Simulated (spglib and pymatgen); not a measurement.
# TiCr2: a form to analyse

An unreduced description of a crystal follows.

```cif
data_Cr4Ti2
_chemical_formula_sum 'Cr4 Ti2'
_space_group_name_H-M_alt 'P 1'
_space_group_IT_number 1
_cell_length_a 8.36028
_cell_length_b 4.82681
_cell_length_c 8.36028
_cell_angle_alpha 30.000
_cell_angle_beta 33.557
_cell_angle_gamma 54.736
loop_
_space_group_symop_operation_xyz
  'x, y, z'
loop_
_atom_site_label
_atom_site_type_symbol
_atom_site_fract_x
_atom_site_fract_y
_atom_site_fract_z
_atom_site_occupancy
Cr1 Cr 0.72333 0.45788 0.71682 1
Cr2 Cr 0.22333 0.95788 0.21682 1
Cr3 Cr 0.22333 0.45788 0.21682 1
Cr4 Cr 0.22333 0.45788 0.71682 1
Ti1 Ti 0.84833 0.58288 0.21682 1
Ti2 Ti 0.59833 0.33288 0.21682 1
```

Task: Find the space group, the conventional cell and the occupied Wyckoff positions.

Result: Cubic, point group m-3m, Pearson symbol cF24, cubic Laves (MgCu2 type) structure; the primitive cell holds 6 atoms. Sites, in one of the equivalent choices of origin:

Space group Fd-3m, origin choice 1 (No. 227); a = 6.826 Å, b = 6.826 Å, c = 6.826 Å, α = 90.00°, β = 90.00°, γ = 90.00°

| atom | site | symmetry | x | y | z |
|---|---|---|---|---|---|
| Ti | 8b | -43m | 0.5000 | 0.5000 | 0.5000 |
| Cr | 16c | .-3m | 0.1250 | 0.1250 | 0.1250 |

Coordinates from mp-1425 of the Materials Project (computed, not measured). By spglib and pymatgen, symprec 0.01 Å.
